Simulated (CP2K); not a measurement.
# Convergence study of the k-point mesh for TiO₂ (Cmm2, 6 atoms in the cell)

```
TiO2
1.0
    4.57623     0.00000     0.00000
    0.00000     4.57623     0.00000
    0.00000     0.00000     2.95112
Ti O
2 4
Direct
  0.00000   0.00000   0.01694
  0.50000   0.50000   0.50000
  0.30500   0.30500   0.00000
  0.80500   0.19500   0.50000
  0.19500   0.80500   0.50000
  0.69500   0.69500   0.00000
```

Method of the run: PBE, GPW, DZVP-MOLOPT-SR-GTH basis, GTH-PBE potentials (GTH_POTENTIALS) in CP2K.

Base settings: CUTOFF = 600 Ry; REL_CUTOFF = 60 Ry; SMEAR/METHOD = FERMI_DIRAC; ELECTRONIC_TEMPERATURE = 580.23 K; KPOINTS/SCHEME = MONKHORST-PACK 3 3 4; GAMMA_CENTERED = T; XC_FUNCTIONAL = PBE; Ti/BASIS_SET = DZVP-MOLOPT-SR-GTH-q12; Ti/POTENTIAL = GTH-PBE-q12; O/BASIS_SET = DZVP-MOLOPT-SR-GTH-q6.

Moved along: GAMMA_CENTERED.

The second cell is the first with its lattice scaled by 0.98.

Only quantities that move along the ladder and can be compared are tabulated.

The starting cell has typed, rounded lattice constants, without a prior relaxation at this level. Its lattice was rescaled by up to half a per cent. One atom was moved a little off its site on purpose. Values carry the incompleteness of an atom-centred basis. In the base run, with a pressure of about 8 GPa the cell is away from its equilibrium volume at this level.

| KPOINTS/SCHEME | free energy less the last step's (meV/atom) | energy of the compressed cell less the first (meV/atom) | pressure (GPa) | largest difference of a force vector from the last step's (eV/Å) |
|---|---|---|---|---|
| MONKHORST-PACK 1 1 2 | 173.30 | 72.49 | 10.31 | 0.991 |
| MONKHORST-PACK 2 2 2 | 87.70 | 69.74 | 9.68 | 0.367 |
| MONKHORST-PACK 2 2 3 | 15.48 | 64.49 | 8.42 | 0.114 |
| MONKHORST-PACK 3 3 4 | 2.21 | 63.65 | 8.21 | 0.015 |
| MONKHORST-PACK 3 3 5 | 0.67 | 63.50 | 8.17 | 0.010 |
| MONKHORST-PACK 4 4 5 | 0.33 | 63.49 | 8.17 | 0.004 |
| MONKHORST-PACK 4 4 6 | 0.17 | 63.48 | 8.17 | 0.003 |
| MONKHORST-PACK 5 5 7 | 0.03 | 63.46 | 8.17 | 0.001 |
| MONKHORST-PACK 5 5 8 | 0.01 | 63.46 | 8.17 | 0.000 |
| MONKHORST-PACK 6 6 9 | 0.00 | 63.46 | 8.17 | 0.000 |
| MONKHORST-PACK 6 6 10 | 0.00 | 63.46 | 8.17 | 0.000 |
| MONKHORST-PACK 7 7 11 | 0.00 | 63.46 | 8.17 | 0.000 |
| MONKHORST-PACK 8 8 12 | 0.00 | 63.46 | 8.17 | 0.000 |

Coarsest KPOINTS/SCHEME that holds the forces within 0.02 eV/Å of the last step, with all finer ones: MONKHORST-PACK 3 3 4; the step before is off by 0.11 eV/Å.

Coarsest KPOINTS/SCHEME that holds the free energy within 5 meV/atom of the last step, with all finer ones: MONKHORST-PACK 3 3 4; the step before is off by 15 meV/atom.

Coarsest KPOINTS/SCHEME that holds the pressure within 0.05 GPa of the last step, with all finer ones: MONKHORST-PACK 3 3 4; the step before is off by 0.25 GPa.

The energy difference between the two cells stays within 1 meV/atom of the last step's from MONKHORST-PACK 3 3 4 on, the total only from MONKHORST-PACK 3 3 5 on: much of the error is common to both cells and cancels.
